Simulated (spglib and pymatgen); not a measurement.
**KPd₂F₅ in Pnma**

Space group Pnma (No. 62); a = 6.0858 Å, b = 7.4531 Å, c = 10.6504 Å, α = 90.00°, β = 90.00°, γ = 90.00°

```json
[
 {"atom": "K", "site": "4c", "symmetry": ".m.", "x": "0.0167", "y": "0.2500", "z": "0.3675"},
 {"atom": "Pd", "site": "4a", "symmetry": "-1", "x": "0.0000", "y": "0.0000", "z": "0.0000"},
 {"atom": "Pd", "site": "4c", "symmetry": ".m.", "x": "0.1918", "y": "0.2500", "z": "0.7139"},
 {"atom": "F", "site": "8d", "symmetry": "1", "x": "0.2088", "y": "0.0553", "z": "0.8396"},
 {"atom": "F", "site": "8d", "symmetry": "1", "x": "0.1815", "y": "0.0672", "z": "0.5801"},
 {"atom": "F", "site": "4c", "symmetry": ".m.", "x": "0.0486", "y": "0.2500", "z": "0.0991"}
]
```

Problem. Expand the sites to the full conventional cell.

Solution. 32 atoms, in fractional coordinates:

```json
[
 {"atom": "K", "x": "0.0167", "y": "0.2500", "z": "0.3675"},
 {"atom": "K", "x": "0.4833", "y": "0.7500", "z": "0.8675"},
 {"atom": "K", "x": "0.5167", "y": "0.2500", "z": "0.1325"},
 {"atom": "K", "x": "0.9833", "y": "0.7500", "z": "0.6325"},
 {"atom": "Pd", "x": "0.0000", "y": "0.0000", "z": "0.0000"},
 {"atom": "Pd", "x": "0.0000", "y": "0.5000", "z": "0.0000"},
 {"atom": "Pd", "x": "0.5000", "y": "0.0000", "z": "0.5000"},
 {"atom": "Pd", "x": "0.5000", "y": "0.5000", "z": "0.5000"},
 {"atom": "Pd", "x": "0.1918", "y": "0.2500", "z": "0.7139"},
 {"atom": "Pd", "x": "0.3082", "y": "0.7500", "z": "0.2139"},
 {"atom": "Pd", "x": "0.6918", "y": "0.2500", "z": "0.7861"},
 {"atom": "Pd", "x": "0.8082", "y": "0.7500", "z": "0.2861"},
 {"atom": "F", "x": "0.2088", "y": "0.0553", "z": "0.8396"},
 {"atom": "F", "x": "0.2088", "y": "0.4447", "z": "0.8396"},
 {"atom": "F", "x": "0.2912", "y": "0.5553", "z": "0.3396"},
 {"atom": "F", "x": "0.2912", "y": "0.9447", "z": "0.3396"},
 {"atom": "F", "x": "0.7088", "y": "0.0553", "z": "0.6604"},
 {"atom": "F", "x": "0.7088", "y": "0.4447", "z": "0.6604"},
 {"atom": "F", "x": "0.7912", "y": "0.5553", "z": "0.1604"},
 {"atom": "F", "x": "0.7912", "y": "0.9447", "z": "0.1604"},
 {"atom": "F", "x": "0.1815", "y": "0.0672", "z": "0.5801"},
 {"atom": "F", "x": "0.1815", "y": "0.4328", "z": "0.5801"},
 {"atom": "F", "x": "0.3185", "y": "0.5672", "z": "0.0801"},
 {"atom": "F", "x": "0.3185", "y": "0.9328", "z": "0.0801"},
 {"atom": "F", "x": "0.6815", "y": "0.0672", "z": "0.9199"},
 {"atom": "F", "x": "0.6815", "y": "0.4328", "z": "0.9199"},
 {"atom": "F", "x": "0.8185", "y": "0.5672", "z": "0.4199"},
 {"atom": "F", "x": "0.8185", "y": "0.9328", "z": "0.4199"},
 {"atom": "F", "x": "0.0486", "y": "0.2500", "z": "0.0991"},
 {"atom": "F", "x": "0.4514", "y": "0.7500", "z": "0.5991"},
 {"atom": "F", "x": "0.5486", "y": "0.2500", "z": "0.4009"},
 {"atom": "F", "x": "0.9514", "y": "0.7500", "z": "0.9009"}
]
```

Structure: Materials Project mp-28758, relaxed with DFT. Analysis: spglib and pymatgen, 0.01 Å.
